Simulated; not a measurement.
Starting geometry of a relaxation: Ga(Me)3(NH3) (intended: bonds 3 C–Ga, 9 C–H, 1 Ga–N, 3 H–N), torsions set: C2-Ga1-C6-H7 = 0 deg, C2-Ga1-C10-H11 = 120 deg.

```xyz
17

Ga    -0.2762     0.1447     0.2247
C      0.0012     2.1406    -0.1007
H      1.0111     2.3744    -0.4548
H     -0.1471     2.7132     0.8206
H     -0.7020     2.5395    -0.8381
C      0.4344    -0.6540     1.9609
H      0.9232     0.0962     2.5903
H      1.1556    -1.4589     1.7865
H     -0.3742    -1.0837     2.5598
C     -1.8231    -0.7842    -0.7278
H     -1.4641    -1.5905    -1.3737
H     -2.3942    -0.1023    -1.3646
H     -2.5244    -1.2413    -0.0225
N      1.3557    -0.6698    -1.1087
H      1.3245    -1.6852    -1.0836
H      2.2756    -0.3704    -0.7987
H      1.2239    -0.3685    -2.0696
```
Charge 0, spin multiplicity 1.

Task: Describe the outcome of relaxing it with PBE/def2-TZVP, restricted as run.

Result: After 14 energy evaluations the energy has fallen by 2.06 kcal/mol and the intended bonds are there. The end point (C3v): minimum. The set torsions now read -43, 165°.

Final geometry:
```xyz
17

Ga    -0.2466     0.0974     0.2168
C     -0.0746     2.0864    -0.0183
H      0.9208     2.4570     0.2721
H     -0.8075     2.6073     0.6173
H     -0.2691     2.4026    -1.0551
C      0.4998    -0.7210     1.8942
H      1.4838    -0.3043     2.1602
H      0.5999    -1.8148     1.8169
H     -0.1720    -0.5209     2.7435
C     -1.7956    -0.8252    -0.6722
H     -1.6661    -1.9181    -0.7088
H     -1.9627    -0.4649    -1.6993
H     -2.7231    -0.6320    -0.1110
N      1.3553    -0.5344    -1.1902
H      1.4167    -1.5537    -1.2420
H      2.2663    -0.1794    -0.8914
H      1.1745    -0.1821    -2.1328
```

Bonds are judged by distance (1.2 times the sum of covalent radii, 1.32 for bridging hydrogen, 1.5 where pieces are held stiffly; atoms across a flat four-ring of two O, N, S or halogen bridges, and doubly bridged s-block atoms, are not joined).
